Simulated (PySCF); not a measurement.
Gas-phase reaction: ZrCl₂(OH)₂ + ZrOCl₂ ⇌ ZrCl₄.H₂O + ZrO₂

Computed with PySCF (xtb for GFN2) and rigid-rotor harmonic-oscillator thermochemistry at 1 bar. † marks an energy on the PBE0/def2-TZVP geometry and frequencies; other levels use their own. CCSD(T) freezes the core. All species are closed-shell singlets. Zr: scalar-relativistic def2 core potential, no spin-orbit coupling. Adducts (ZrCl₄.H₂O) have no counterpoise correction, and HF, PBE, BLYP, B3LYP and PBE0 lack dispersion. ZrCl₂(OH)₂, ZrOCl₂, ZrCl₄.H₂O: computed as isolated molecules; such fragments, hydroxides, amides, oligomers or adducts are transient or little studied in the gas. CCSD(T) isn't extrapolated to the basis-set limit. Warning, large T1 diagnostic: ZrO₂, ZrOCl₂ (CCSD(T)/def2-SVP†).

```tsv
level	ΔH°(298 K), kJ
BLYP/def2-TZVP†	289
CCSD(T)/def2-SVP†	[?]
GFN2-xTB	322
HF/def2-TZVP†	400
M06-2X/def2-TZVP†	309
PBE/def2-TZVP†	[?]
PBE0/def2-TZVP	[?]
ωB97M-V/def2-TZVP†	[?]
ωB97X-V/def2-TZVP†	322
```

**Question.** Fill in the missing entries.

**Answer.** 
- CCSD(T)/def2-SVP†, ΔH°(298 K), kJ: 303
- PBE/def2-TZVP†, ΔH°(298 K), kJ: 277
- PBE0/def2-TZVP, ΔH°(298 K), kJ: 305
- ωB97M-V/def2-TZVP†, ΔH°(298 K), kJ: 316
